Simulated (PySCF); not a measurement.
Gas-phase reaction: BHCl₂ ⇌ BCl₂ + H

Energies from PySCF, thermal terms from the rigid-rotor harmonic-oscillator model, ideal gas at 1 bar. † marks an energy on the PBE0/def2-TZVP geometry and frequencies; other levels use their own. MP2 and CCSD(T) freeze the core. 6-31G* has spherical d functions here. Open shells (unrestricted): BCl₂ (multiplicity 2), H (multiplicity 2); the rest are closed-shell singlets. B3LYP is the form with VWN-RPA correlation. MP2 isn't extrapolated to the basis-set limit. CCSD(T) isn't extrapolated to the basis-set limit.

```
level                ΔH°(298 K), kJ
-------------------  --------------
B3LYP/6-31G*                    437
CCSD(T)/def2-TZVPP†             434
HF/def2-TZVP†                   347
M06-2X/def2-TZVP†                 ?
MP2/def2-SVP†                   415
MP2/def2-TZVPP†                   ?
PBE/def2-SVP                      ?
PBE/def2-TZVP†                  414
PBE0/def2-TZVP                  418
LDA/def2-TZVP†                    ?
ωB97M-V/def2-TZVP†              443
```

Task: Fill in the missing entries.

Result: 
- M06-2X/def2-TZVP†, ΔH°(298 K), kJ: 430
- MP2/def2-TZVPP†, ΔH°(298 K), kJ: 427
- PBE/def2-SVP, ΔH°(298 K), kJ: 416
- LDA/def2-TZVP†, ΔH°(298 K), kJ: 456
